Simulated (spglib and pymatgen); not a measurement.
**Y12Ni6Pb: one structure**

```yaml
crystal:
  lattice:
    - [-4.87746, 4.87746, 4.87746]
    - [4.87746, -4.87746, 4.87746]
    - [4.87746, 4.87746, -4.87746]
  atoms:
    - { symbol: Y, position: [0.49474, 0.18943, 0.30531] }
    - { symbol: Y, position: [0.50526, 0.81057, 0.69469] }
    - { symbol: Y, position: [0.88412, 0.18943, 0.69469] }
    - { symbol: Y, position: [0.11588, 0.81057, 0.30531] }
    - { symbol: Y, position: [0.30531, 0.49474, 0.18943] }
    - { symbol: Y, position: [0.69469, 0.50526, 0.81057] }
    - { symbol: Y, position: [0.69469, 0.88412, 0.18943] }
    - { symbol: Y, position: [0.30531, 0.11588, 0.81057] }
    - { symbol: Y, position: [0.18943, 0.30531, 0.49474] }
    - { symbol: Y, position: [0.81057, 0.69469, 0.50526] }
    - { symbol: Y, position: [0.18943, 0.69469, 0.88412] }
    - { symbol: Y, position: [0.81057, 0.30531, 0.11588] }
    - { symbol: Ni, position: [0.88036, 0.38036, 0.50000] }
    - { symbol: Ni, position: [0.11964, 0.61964, 0.50000] }
    - { symbol: Ni, position: [0.50000, 0.88036, 0.38036] }
    - { symbol: Ni, position: [0.50000, 0.11964, 0.61964] }
    - { symbol: Ni, position: [0.38036, 0.50000, 0.88036] }
    - { symbol: Ni, position: [0.61964, 0.50000, 0.11964] }
    - { symbol: Pb, position: [0.00000, 0.00000, 0.00000] }
```

Problem. Compute the reciprocal basis b1, b2, b3 (a_i·b_j = 2π δ_ij).

Solution. rows in 1/Å:
```
0.0000  0.6441  0.6441
0.6441  0.0000  0.6441
0.6441  0.6441  0.0000
```

Zone volume 0.5344 Å⁻³.

Problem. Reduce the Γ-centred 5×5×5 Monkhorst–Pack mesh by symmetry and time reversal: how many points are left?

Solution. 11 of 125.

Problem. Give a standard band path and its points in this reciprocal basis.

Solution. One answer among several that fit: the path of Hinuma et al. (seekpath, lattice type cI1): Γ–H, H–N, N–Γ, Γ–P, P–H, P–N.

```csv
point,k1,k2,k3
Γ,0.0000,0.0000,0.0000
H,0.5000,-0.5000,0.5000
N,0.0000,0.0000,0.5000
P,0.2500,0.2500,0.2500
```

The structure is the DFT-relaxed one (GGA, GGA+U or r2SCAN) of Materials Project entry mp-600480. By spglib and pymatgen, symprec 0.01 Å.
